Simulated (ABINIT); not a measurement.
**Input and output of a self-consistent single point for Y3GaC (P1, 5 atoms in the cell) (ABINIT)**

Method: PBEsol, norm-conserving pseudopotentials (PseudoDojo nc-sr-04 PBEsol standard) (plane waves; ABINIT).

Input as run:

```
# Y3GaC, PseudoDojo nc-sr-04 PBEsol standard
pp_dirpath "./"
pseudos "Y.upf, Ga.upf, C.upf"
acell 4.8542900000 4.8542900000 4.8542900000 Angstrom
rprim
         1.0000000000    0.0000000000    0.0000000000
         0.0000000000    1.0000000000    0.0000000000
         0.0000000000    0.0000000000    1.0000000000
natom 5
ntypat 3
znucl 39 31 6
typat 1 1 1 2 3
xcart
         2.4404214832    0.0237908753    2.4169558453
         4.7957084283    2.3637868069    2.3444036270
         2.3794758722    2.4814596508    4.8267030699
         0.0348780737    4.8002908780    0.0503098616
         2.4852411427    2.4663967889    2.4973525963
      Angstrom
ecut 41
occopt 3
tsmear 0.1 eV
nband 33
kptopt 1
ngkpt 4 4 4
nshiftk 1
shiftk 0 0 0
nstep 60
tolvrs 1.0e-11
prtwf 0
prtden 0
prtvol 1
enunit 2
```

The program printed (abridged):

```
 Symmetries : space group P1 (#  1); Bravais aP (primitive triclinic)

 -outvars: echo values of preprocessed input variables --------
            acell      9.1732786696E+00  9.1732786696E+00  9.1732786696E+00 Bohr
             ecut      4.10000000E+01 Hartree
           enunit           2
              ixc     -116133
         kptrlatt        4    0    0      0    4    0      0    0    4
          kptrlen      3.66931147E+01
            natom           5
            nband          33
            ngfft          54      54      54
             nkpt          36
            nstep          60
             nsym           1
           ntypat           3
           occopt           3
          spgroup           1
           tolvrs      1.00000000E-11
           tsmear      3.67493254E-03 Hartree
            typat      1  1  1  2  3
             xred      5.0273500001E-01  4.9010000021E-03  4.9790100000E-01
                       9.8793200000E-01  4.8694800000E-01  4.8295500001E-01
                       4.9018000000E-01  5.1118900000E-01  9.9431699999E-01
                       7.1850000103E-03  9.8887599999E-01  1.0364000008E-02
                       5.1196800000E-01  5.0808599999E-01  5.1446300001E-01
            znucl       39.00000   31.00000    6.00000

== DATASET  1 ==================================================================

 Real(R)+Recip(G) space primitive vectors, cartesian coordinates (Bohr,Bohr^-1):
 R(1)=  9.1732787  0.0000000  0.0000000  G(1)=  0.1090123  0.0000000  0.0000000
 R(2)=  0.0000000  9.1732787  0.0000000  G(2)=  0.0000000  0.1090123  0.0000000
 R(3)=  0.0000000  0.0000000  9.1732787  G(3)=  0.0000000  0.0000000  0.1090123
 Unit cell volume ucvol=  7.7192261E+02 bohr^3
 Angles (23,13,12)=  9.00000000E+01  9.00000000E+01  9.00000000E+01 degrees

 getcut: wavevector=  0.0000  0.0000  0.0000  ngfft=  54  54  54
         ecut(hartree)=     41.000   => boxcut(ratio)=   2.04227

12 -116133 2 -1 1746                          pspcod,pspxc,lmax,lloc,mmax
     nproj     2     2     2

12 -116133 2 -1 1902                          pspcod,pspxc,lmax,lloc,mmax
     nproj     2     2     2

12 -116133 1 -1 1248                          pspcod,pspxc,lmax,lloc,mmax
     nproj     2     2     0

   4.22512476E+03                                ecore*ucvol(ha*bohr**3)

_setup2: Arith. and geom. avg. npw (full set) are    9680.453    9680.426

--- !BeginCycle
solver: {iscf: 7, nstep: 60, nline: 4, wfoptalg: 0, }
tolerances: {tolvrs: 1.00E-11, }
...

     iter   Etot(hartree)      deltaE(h)  residm     vres2
 ETOT  1  -196.67424513210    -1.967E+02 3.372E-01 3.371E+04
 ETOT  2  -198.66873440218    -1.994E+00 8.225E-02 5.851E+04
 ETOT  3  -203.86620273191    -5.197E+00 6.063E-02 7.342E+03
 ETOT  4  -203.95333076413    -8.713E-02 2.595E-02 7.007E+03
 ETOT  5  -204.13472765176    -1.814E-01 2.726E-02 5.312E+03
 ETOT  6  -204.77061830975    -6.359E-01 1.732E-02 6.839E+01
   [... 9 lines left out ...]
 ETOT 16  -204.79300916878    -9.990E-11 3.886E-04 5.917E-08
 ETOT 17  -204.79300916879    -1.020E-11 3.579E-04 7.869E-09
 ETOT 18  -204.79300916879    -1.592E-12 2.764E-04 1.316E-11
 ETOT 19  -204.79300916879     2.331E-12 2.433E-04 2.103E-11
 ETOT 20  -204.79300916879    -2.188E-12 1.829E-04 1.043E-12

 At SCF step   20       vres2   =  1.04E-12 < tolvrs=  1.00E-11 =>converged.

 Cartesian components of stress tensor (hartree/bohr^3)
  sigma(1 1)=  6.85514831E-05  sigma(3 2)=  2.47011037E-06
  sigma(2 2)=  7.67553693E-05  sigma(3 1)=  1.47453497E-06
  sigma(3 3)=  6.95878214E-05  sigma(2 1)=  6.59869394E-07

 ----iterations are completed or convergence reached----

 reduced coordinates (array xred) for    5 atoms
       0.502735000010      0.004901000002      0.497901000002
       0.987932000004      0.486947999996      0.482955000010
       0.490180000000      0.511188999998      0.994316999994
       0.007185000010      0.988875999992      0.010364000008
       0.511967999996      0.508085999992      0.514463000006
 cartesian forces (eV/Angstrom) at end:
    1     -0.15878089876305    -0.23003439955362     0.06501426342260
    2      0.68828574523554     0.30891507049954     0.28320539188621
    3      0.02286816610208    -0.03702279261610     0.21628992857735
    4     -0.07853819282984     0.11877951531842    -0.05960323606913
    5     -0.47383481974473    -0.16063739364824    -0.50490634781703
 frms,max,avg= 2.9546390E-01 6.8828575E-01   2.331E-06  2.045E-06 -1.289E-06 e/A
 length scales=  9.173278669605  9.173278669605  9.173278669605 bohr
              =  4.854290000000  4.854290000000  4.854290000000 angstroms
 Fermi (or HOMO) energy (hartree) =   0.26192   Average Vxc (hartree)=  -0.38256
 Eigenvalues (hartree) for nkpt=  36  k points:
 kpt#   1, nband= 33, wtk=  0.01563, kpt=  0.0000  0.0000  0.0000 (reduced coord)
  -1.28324   -1.27903   -1.27833   -0.56068   -0.56024   -0.56006   -0.54786   -0.54770
  -0.54725   -0.53778   -0.53741   -0.53738   -0.24101   -0.24100   -0.24096   -0.24083
  -0.24079   -0.09910    0.03800    0.23525    0.23954    0.24482    0.24582    0.24875
   0.25964    0.26281    0.26867    0.32580    0.33118    0.33227    0.36685    0.38916
   0.39111
      occupation numbers for kpt#   1
   2.00000    2.00000    2.00000    2.00000    2.00000    2.00000    2.00000    2.00000
   2.00000    2.00000    2.00000    2.00000    2.00000    2.00000    2.00000    2.00000
   2.00000    2.00000    2.00000    1.99859    1.99547    1.98112    1.97528    1.94591
   1.29981    0.87910    0.27484    0.00000    0.00000    0.00000    0.00000    0.00000
   0.00000
 prteigrs : prtvol=0 or 1, do not print more k-points.

 Fermi (or HOMO) energy (eV) =   7.12713   Average Vxc (eV)= -10.40994
 Eigenvalues (   eV  ) for nkpt=  36  k points:
 kpt#   1, nband= 33, wtk=  0.01563, kpt=  0.0000  0.0000  0.0000 (reduced coord)
 -34.91887  -34.80426  -34.78523  -15.25678  -15.24504  -15.23994  -14.90812  -14.90356
 -14.89133  -14.63364  -14.62378  -14.62289   -6.55833   -6.55804   -6.55676   -6.55320
  -6.55228   -2.69678    1.03396    6.40155    6.51833    6.66178    6.68904    6.76884
   7.06527    7.15143    7.31082    8.86540    9.01187    9.04163    9.98237   10.58966
  10.64260
 prteigrs : prtvol=0 or 1, do not print more k-points.

--- !EnergyTerms
comment             : Components of total free energy in Hartree
kinetic             :  1.01147434705930E+02
hartree             :  4.22191945996172E+01
xc                  : -4.65428385260528E+01
Ewald energy        : -1.40846192558112E+02
psp_core            :  5.47350825221468E+00
local_psp           : -1.40723104083254E+02
non_local_psp       : -2.55188340477349E+01
internal            : -2.04790831657391E+02
'-kT*entropy'       : -2.17751140288615E-03
total_energy        : -2.04793009168794E+02
total_energy_eV     : -5.57270118433656E+03
band_energy         : -1.74591815133116E+01
...

-Cartesian components of stress tensor (GPa)         [Pressure= -2.1075E+00 GPa]
- sigma(1 1)=  2.01685393E+00  sigma(3 2)=  7.26731439E-02
- sigma(2 2)=  2.25822055E+00  sigma(3 1)=  4.33823094E-02
- sigma(3 3)=  2.04734404E+00  sigma(2 1)=  1.94140246E-02

 Calculation completed.
```

The run converged in 20 iterations.

The starting cell comes from a database of computed structures (which also holds hypothetical and non-ambient phases and stackings), without a prior relaxation at this level. Its atoms were displaced at random from the sites of space group no. 221.

Cost on one core of a shared machine: roughly 20 min.
